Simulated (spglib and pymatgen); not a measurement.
**EuSeClO3: a form to analyse**

```yaml
crystal:
  lattice:
    - [7.39812, 0.00000, 0.00000]
    - [0.00000, 7.21337, 0.00000]
    - [0.00000, 0.00000, 9.10793]
  atoms:
    - { symbol: Eu, position: [0.61073, 0.25000, 0.04079] }
    - { symbol: Eu, position: [0.38927, 0.75000, 0.95921] }
    - { symbol: Eu, position: [0.88927, 0.75000, 0.54079] }
    - { symbol: Eu, position: [0.11073, 0.25000, 0.45921] }
    - { symbol: Se, position: [0.21112, 0.25000, 0.86856] }
    - { symbol: Se, position: [0.78888, 0.75000, 0.13144] }
    - { symbol: Se, position: [0.28888, 0.75000, 0.36856] }
    - { symbol: Se, position: [0.71112, 0.25000, 0.63144] }
    - { symbol: Cl, position: [0.45009, 0.25000, 0.31982] }
    - { symbol: Cl, position: [0.54991, 0.75000, 0.68018] }
    - { symbol: Cl, position: [0.04991, 0.75000, 0.81982] }
    - { symbol: Cl, position: [0.95009, 0.25000, 0.18018] }
    - { symbol: O, position: [0.85355, 0.07479, 0.56844] }
    - { symbol: O, position: [0.14645, 0.92521, 0.43156] }
    - { symbol: O, position: [0.64645, 0.92521, 0.06844] }
    - { symbol: O, position: [0.35355, 0.07479, 0.93156] }
    - { symbol: O, position: [0.35355, 0.42521, 0.93156] }
    - { symbol: O, position: [0.64645, 0.57479, 0.06844] }
    - { symbol: O, position: [0.14645, 0.57479, 0.43156] }
    - { symbol: O, position: [0.85355, 0.42521, 0.56844] }
    - { symbol: O, position: [0.24625, 0.75000, 0.18420] }
    - { symbol: O, position: [0.75375, 0.25000, 0.81580] }
    - { symbol: O, position: [0.25375, 0.25000, 0.68420] }
    - { symbol: O, position: [0.74625, 0.75000, 0.31580] }
```

Task: Give it as an XYZ file.

Result: 
```xyz
24
Lattice="7.3981 0.0000 0.0000 0.0000 7.2134 0.0000 0.0000 0.0000 9.1079" Properties=species:S:1:pos:R:3 pbc="T T T"
Eu     4.5183     1.8033     0.3715
Eu     2.8799     5.4100     8.7364
Eu     6.5789     5.4100     4.9255
Eu     0.8192     1.8033     4.1825
Se     1.5619     1.8033     7.9108
Se     5.8362     5.4100     1.1971
Se     2.1372     5.4100     3.3568
Se     5.2610     1.8033     5.7511
Cl     3.3298     1.8033     2.9129
Cl     4.0683     5.4100     6.1950
Cl     0.3692     5.4100     7.4669
Cl     7.0289     1.8033     1.6411
O      6.3147     0.5395     5.1773
O      1.0835     6.6739     3.9306
O      4.7825     6.6739     0.6233
O      2.6156     0.5395     8.4846
O      2.6156     3.0672     8.4846
O      4.7825     4.1462     0.6233
O      1.0835     4.1462     3.9306
O      6.3147     3.0672     5.1773
O      1.8218     5.4100     1.6777
O      5.5763     1.8033     7.4302
O      1.8773     1.8033     6.2316
O      5.5208     5.4100     2.8763
```

Coordinates from mp-639138 of the Materials Project (computed, not measured). Analysis: spglib and pymatgen, 0.01 Å.
